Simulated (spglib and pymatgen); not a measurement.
This cell was written in a non-standard basis with a shifted origin.

```cif
data_Ga3Lu2Ni
_chemical_formula_sum 'Ga3 Lu2 Ni1'
_space_group_name_H-M_alt 'P 1'
_space_group_IT_number 1
_cell_length_a 10.00812
_cell_length_b 5.44439
_cell_length_c 8.11854
_cell_angle_alpha 42.887
_cell_angle_beta 124.797
_cell_angle_gamma 156.798
loop_
_space_group_symop_operation_xyz
  'x, y, z'
loop_
_atom_site_label
_atom_site_type_symbol
_atom_site_fract_x
_atom_site_fract_y
_atom_site_fract_z
_atom_site_occupancy
Ga1 Ga 0.65842 0.37491 0.79730 1
Ga2 Ga 0.78110 0.94529 0.01211 1
Ga3 Ga 0.25305 0.51159 0.22896 1
Lu1 Lu 0.46407 0.73205 0.61873 1
Lu2 Lu 0.96134 0.54097 0.21427 1
Ni1 Ni 0.16283 0.69937 0.63507 1
```

**Question.** What is the symmetry of this crystal? Give space group, standard cell and sites.

**Answer.** Monoclinic, point group m, Pearson symbol mS12; the primitive cell holds 6 atoms. Sites, in one of the equivalent choices of origin:

Space group Cm (No. 8); a = 10.008 Å, b = 4.290 Å, c = 6.893 Å, α = γ = 90.00°, β = 132.24°

```json
[
 {"atom": "Lu", "site": "2a", "symmetry": "m", "x": "0.4556", "y": "0.0000", "z": "0.7035"},
 {"atom": "Lu", "site": "2a", "symmetry": "m", "x": "0.0484", "y": "0.5000", "z": "0.2990"},
 {"atom": "Ga", "site": "2a", "symmetry": "m", "x": "0.1492", "y": "0.0000", "z": "0.6888"},
 {"atom": "Ga", "site": "2a", "symmetry": "m", "x": "0.1755", "y": "0.0000", "z": "0.1204"},
 {"atom": "Ga", "site": "2a", "symmetry": "m", "x": "0.3380", "y": "0.5000", "z": "0.9056"},
 {"atom": "Ni", "site": "2a", "symmetry": "m", "x": "0.3333", "y": "0.5000", "z": "0.2827"}
]
```

Structure: Materials Project mp-1222400, relaxed with DFT. Worked out with spglib and pymatgen to 0.01 Å.
